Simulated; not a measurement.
Defect: Al vacancy in AlOs (Pm-3m), neutral cell. All values below come from PBE, PAW (plane waves to 420 eV).

Settings: 54 host sites, the relaxed PBE lattice, a 2×2×2 k-point mesh shifted by half a step, smearing 0.10 eV, spin-restricted, no image-charge correction. Energies are static. Spin-orbit coupling is left out. Forms of the defect that were not tried may lie lower. The start lies 1.32 eV above the lowest site run (PBE).

Image 2 of the converged band (one Al atom jumps into the vacancy from a nearby Al site), 1.39 eV above the start, with the true forces in eV/Å:

```xyz
53
Lattice="9.057 0.000 0.000 0.000 9.057 0.000 0.000 0.000 9.057" Properties=species:S:1:pos:R:3:forces:R:3 pbc="T T T"
Al     0.013     0.012     3.066   -0.0313    0.0001    0.0271
Al     0.013     0.012     5.991   -0.0315    0.0000   -0.0271
Al     0.013     3.078     0.000   -0.0313    0.0269    0.0004
Al    -0.116     3.098     3.086    0.0035    0.0044    0.0043
Al    -0.116     3.098     5.971    0.0030    0.0046   -0.0046
Al     0.013     6.003     0.000   -0.0314   -0.0268    0.0005
Al    -0.116     5.983     3.086    0.0030   -0.0046    0.0042
Al    -0.116     5.983     5.971    0.0030   -0.0042   -0.0047
Al     2.150     0.012     0.000    2.0417    0.0001    0.0005
Al     2.975     0.012     3.054   -0.0612    0.0003   -0.0130
Al     2.975     0.012     6.004   -0.0609   -0.0004    0.0131
Al     2.975     3.066     0.000   -0.0615   -0.0129    0.0005
Al     3.111     3.079     3.067   -0.0773   -0.0573   -0.0575
Al     3.111     3.079     5.991   -0.0766   -0.0570    0.0569
Al     2.975     6.015     0.000   -0.0613    0.0131    0.0002
Al     3.111     6.002     3.067   -0.0768    0.0570   -0.0574
Al     3.111     6.003     5.991   -0.0769    0.0573    0.0570
Al     6.049     0.012     0.000    0.0359   -0.0001   -0.0001
Al     6.031     0.012     2.960   -0.0195    0.0000    0.0045
Al     6.031     0.012     6.098   -0.0198    0.0000   -0.0041
Al     6.031     2.971     0.000   -0.0194    0.0047   -0.0002
Al     6.029     2.888     2.877   -0.0273    0.0127    0.0128
Al     6.029     2.888     6.181   -0.0273    0.0130   -0.0126
Al     6.031     6.110     0.000   -0.0194   -0.0045   -0.0001
Al     6.029     6.193     2.877   -0.0273   -0.0127    0.0128
Al     6.029     6.193     6.181   -0.0274   -0.0131   -0.0125
Os     1.455     1.672     1.660   -0.1724   -0.1215   -0.1212
Os     1.506     1.588     4.529   -0.0099    0.0117   -0.0004
Os     1.455     1.672     7.398   -0.1725   -0.1220    0.1217
Os     1.506     4.541     1.576   -0.0097   -0.0004    0.0114
Os     1.509     4.541     4.529   -0.0006   -0.0003   -0.0008
Os     1.506     4.541     7.482   -0.0097    0.0002   -0.0115
Os     1.455     7.409     1.660   -0.1725    0.1217   -0.1214
Os     1.506     7.494     4.529   -0.0097   -0.0114    0.0004
Os     1.455     7.410     7.398   -0.1724    0.1216    0.1218
Os     4.402     1.448     1.436   -0.0176   -0.0216   -0.0213
Os     4.546     1.497     4.529   -0.0413   -0.0020   -0.0003
Os     4.402     1.448     7.622   -0.0176   -0.0212    0.0214
Os     4.546     4.541     1.485   -0.0422   -0.0001   -0.0024
Os     4.718     4.541     4.529   -0.0597    0.0000    0.0004
Os     4.546     4.541     7.573   -0.0407   -0.0001    0.0021
Os     4.402     7.633     1.436   -0.0177    0.0215   -0.0212
Os     4.546     7.585     4.529   -0.0412    0.0021   -0.0001
Os     4.402     7.633     7.622   -0.0175    0.0214    0.0209
Os     7.660     1.459     1.447   -0.0196    0.0132    0.0131
Os     7.508     1.499     4.529   -0.0239    0.0058   -0.0002
Os     7.660     1.459     7.610   -0.0195    0.0132   -0.0130
Os     7.508     4.541     1.487   -0.0227    0.0000    0.0056
Os     7.329     4.541     4.529   -0.0263   -0.0001    0.0005
Os     7.508     4.541     7.570   -0.0248   -0.0003   -0.0058
Os     7.660     7.622     1.447   -0.0197   -0.0131    0.0129
Os     7.508     7.582     4.529   -0.0239   -0.0059   -0.0003
Os     7.660     7.622     7.610   -0.0194   -0.0129   -0.0132
```
